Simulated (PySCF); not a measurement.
Gas-phase reaction: 3 HCl + 6 CH2 = CH3CCl3 + 4 CH3

Method: PySCF energies plus ideal-gas RRHO corrections (1 bar). † marks an energy on the PBE0/def2-TZVP geometry and frequencies. MP2 and CCSD(T) freeze the core. Open shells (unrestricted): CH2 (multiplicity 3), CH3 (multiplicity 2); the rest are closed-shell singlets. MP2 isn't extrapolated to the basis-set limit. CCSD(T) isn't extrapolated to the basis-set limit.

| level | ΔH°(298 K), kJ |
|---|---|
| CCSD(T)/def2-SVP† | -1526 |
| HF/def2-TZVP† | [?] |
| M06-2X/def2-TZVP† | [?] |
| MP2/def2-SVP† | -1559 |
| PBE0/def2-SVP† | -1624 |

**Question.** Fill in the missing entries.

**Answer.** 
- HF/def2-TZVP†, ΔH°(298 K), kJ: -1014
- M06-2X/def2-TZVP†, ΔH°(298 K), kJ: -1587
